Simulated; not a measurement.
Molecule: chloro(trifluoro)silane, sum formula SiClF$_{3}$, net charge 0, singlet state. SMILES: F[Si](Cl)(F)F
Geometry: optimised at B3LYP-D3(BJ)/def2-TZVP.


Quantity: enthalpy of formation at 298 K (from the atomisation energy, B3LYP-D3(BJ)/def2-TZVP harmonic zero-point and thermal terms from the program, and the atoms' enthalpies of formation in the G2/97 table, which holds older values for B and Si; no spin-orbit terms, and no core term in the frozen-core levels), in kcal/mol. Correlated levels leave the core frozen unless marked. Open shells are spin-unrestricted. Spin-orbit coupling is left out. Non-relativistic. The coupled-cluster limit lacks core correlation, which all-electron functionals hold. Basis-set limits of correlation are two-point, X^-3; Hartree-Fock from the larger set (for Q and 5 zeta extrapolated as (X+1)exp(-9√X)).

| level | program | enthalpy of formation at 298 K (kcal/mol) |
|---|---|---|
| HF/6-31G | unnamed code | -53.9 |
| SVWN5/def2-TZVPD | unnamed code | -403.6 |
| B3LYP-D4/def2-TZVPD | unnamed code + dftd4 | -314.8 |
| PBE0-D4/def2-TZVP | unnamed code + dftd4 | -316.7 |
| wB97X/def2-TZVPD | unnamed code | -323.1 |
| B2GP-PLYP-D4/def2-TZVPD | unnamed code + dftd4 | -320.8 |
| MP2/aug-cc-pV(T+d)Z | unnamed code | -346.1 |

Problem. What does CCSD(T)/CBS(cc-pV(Q+d)Z,cc-pV(5+d)Z) give?

Solution. -333.6 kcal/mol
